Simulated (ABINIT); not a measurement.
ABINIT 10.0.3, DFT, PBE, plane waves, JTH v2.0 PBE PAW: BN, atoms displaced (from the phase in space group 160, mp-13150), 2 atoms. Basis and mesh were picked for this test and aren't claimed converged.

| Item | Result |
|---|---|
| cell | 3.67, 3.67, 3.67 Å; 39.9, 39.9, 39.9° |
| distance to the nearest atom | 1.42 to 1.42 Å |
| task | scf |
| ecut | 20 Ha |
| pawecutdg | 40 Ha |
| nband | 8 |
| k mesh (ngkpt) | 6×6×6 |
| shiftk | 0×0×0 |
| nstep | 100 |
| tolvrs | 1e-09 |
| occopt | 7 |
| tsmear | 0.002 Ha |
| prtwf | 0 |
| prtden | 0 |
| paral_kgb | 1 |
| ranks over k-points and spins (np_spkpt) | 2 |
| ranks over bands (npband) | 1 |
| ranks over FFT planes (npfft) | 1 |
| bands a rank in one block (bandpp) | 8 |
| wfoptalg | 114 |
| nline | 4 (default) |
| kptopt | 1 (default) |
| k-points after symmetry | 112 |
| bands | 8 |
| symmetry operations | 1 |

Settings of this run: diemac = 12, dielng = 1.07748, iscf = 17, diemix = 0.2, iprcel = 0, npulayit = 7; 2 ranks.

```tsv
iteration	deltaE (Ha)	residm	nres2
1	-1.304E+01	5.136E-04	4.019E+01
2	3.214E-02	2.895E-06	1.802E+01
3	2.436E-02	4.503E-06	3.406E+00
4	4.768E-03	5.688E-06	9.419E-02
5	3.575E-05	6.136E-07	6.288E-02
6	-1.170E-04	2.351E-07	1.725E-03
7	-8.552E-06	1.325E-08	2.687E-04
8	-1.933E-06	8.033E-09	2.694E-05
9	-2.136E-07	1.191E-09	3.455E-06
10	-2.813E-08	2.054E-10	1.130E-06
11	-1.826E-08	3.825E-11	4.715E-07
12	-1.236E-08	1.193E-11	2.964E-07
13	-8.133E-09	4.853E-12	1.868E-07
14	-5.139E-09	2.162E-12	1.198E-07
15	-3.236E-09	4.699E-13	7.676E-08
16	-1.986E-09	9.881E-14	4.896E-08
17	-1.325E-09	3.765E-14	3.133E-08
18	-8.533E-10	8.006E-15	2.005E-08
19	-5.382E-10	3.135E-15	1.284E-08
20	-3.508E-10	7.182E-16	8.223E-09
21	-2.239E-10	3.140E-16	5.263E-09
22	-1.434E-10	1.582E-16	3.372E-09
23	-9.194E-11	7.603E-17	2.161E-09
24	-5.422E-11	5.687E-17	1.384E-09
25	-3.590E-11	1.007E-17	8.872E-10
```

It converged after 25 SCF iterations.

### Question
Which change of one setting makes this cycle converge in far fewer steps?

### Answer
Several could match; the one computed here: diemix = 0.7 (default) (10 SCF iterations) or diemix = 0.4 (12 SCF iterations), all else kept. The first change moves the result by: energy under 0.001 meV/atom, forces (largest component) under 0.001 meV/Å, pressure under 0.001 GPa. Counts are of single runs.
